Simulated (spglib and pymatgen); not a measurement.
Space group P6₃/mmc (No. 194); a = 5.8322 Å, b = 5.8322 Å, c = 14.2734 Å, α = 90.00°, β = 90.00°, γ = 120.00°

```json
[
 {"atom": "Rb", "site": "4f", "symmetry": "3m.", "x": "0.3333", "y": "0.6667", "z": "0.0926"},
 {"atom": "Rb", "site": "2b", "symmetry": "-6m2", "x": "0.0000", "y": "0.0000", "z": "0.2500"},
 {"atom": "Ni", "site": "4f", "symmetry": "3m.", "x": "0.6667", "y": "0.3333", "z": "0.1556"},
 {"atom": "Ni", "site": "2a", "symmetry": "-3m.", "x": "0.0000", "y": "0.0000", "z": "0.0000"},
 {"atom": "F", "site": "12k", "symmetry": ".m.", "x": "0.3308", "y": "0.1654", "z": "0.0801"},
 {"atom": "F", "site": "6h", "symmetry": "mm2", "x": "0.5174", "y": "0.0348", "z": "0.2500"}
]
```

Problem. With the formal charges Rb +1, Ni +2, F -1, give the electrostatic site potentials and the Ewald energy per formula unit.

Solution. Ewald energy -43.57 eV per RbNiF3 (-4204 kJ/mol). Potentials: Rb (4f) -9.44 V, Rb (2b) -9.43 V, Ni (4f) -21.26 V, Ni (2a) -22.10 V, F (12k) 11.61 V, F (6h) 11.41 V (zero of potential: the cell average). This is the point-charge term alone, without repulsion, polarisation or covalency.

Structure: Materials Project mp-556488, relaxed with DFT. (spglib and pymatgen; tolerance 0.01 Å.)
